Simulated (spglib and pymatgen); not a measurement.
## Y3(CoGe2)2 in C2/m

Space group C2/m (No. 12); a = 10.6186 Å, b = 4.1675 Å, c = 8.0294 Å, α = γ = 90.00°, β = 107.79°

```json
[
 {"atom": "Y", "site": "4i", "symmetry": "m", "x": "0.3763", "y": "0.0000", "z": "0.3078"},
 {"atom": "Y", "site": "2a", "symmetry": "2/m", "x": "0.0000", "y": "0.0000", "z": "0.0000"},
 {"atom": "Co", "site": "4i", "symmetry": "m", "x": "0.3102", "y": "0.0000", "z": "0.6305"},
 {"atom": "Ge", "site": "4i", "symmetry": "m", "x": "0.0981", "y": "0.0000", "z": "0.4007"},
 {"atom": "Ge", "site": "4i", "symmetry": "m", "x": "0.2099", "y": "0.5000", "z": "0.0807"}
]
```

### Question
Do the factor-group analysis of the Γ-point phonons.

### Answer
Point group 2/m, 9 atoms in the primitive cell, 27 modes. Γ = 8Ag + 4Bg + 5Au + 10Bu. Acoustic: Au + 2Bu. IR active: 4Au + 8Bu. Raman active: 8Ag + 4Bg. Silent: none. (Labels as in phonopy's character tables, standard setting.)

Coordinates from mp-1101075 of the Materials Project (computed, not measured). By spglib and pymatgen, symprec 0.01 Å.
